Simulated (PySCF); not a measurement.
Gas-phase reaction: P₂ + 4 H = 2 PH₂

Method: PySCF energies (xtb for GFN2) plus ideal-gas RRHO corrections (1 bar). † marks an energy on the PBE0/def2-TZVP geometry and frequencies; other levels use their own. 6-31G* has spherical d functions here. Open shells (unrestricted): H (multiplicity 2), PH₂ (multiplicity 2); the rest are closed-shell singlets. GFN2 has no spin-polarisation term. B3LYP is the form with VWN-RPA correlation. PH₂: computed as isolated molecules; such fragments, hydroxides, amides, oligomers or adducts are transient or little studied in the gas. The harmonic model lacks anharmonicity and excited electronic states, which grow with temperature; levels with a mode under 35 cm⁻¹ are left out.

```tsv
level	ΔE electronic, kJ	ΔH°(298 K), kJ	ΔS°(298 K), J/K	ΔG°(1800 K), kJ
B3LYP/6-31G*	-836	-784	-252	-266
B3LYP/def2-TZVP†	-840	-788	-251	-271
GFN2-xTB	-971	-921	-253	-403
HF/6-31G*	-739	-682	-252	-162
PBE/def2-TZVP†	-784	-732	-251	-215
r2SCAN/def2-TZVP†	-829	-777	-251	-260
```
ΔH° is lowest at GFN2-xTB and highest at HF/6-31G*. No reference value is set beside these.
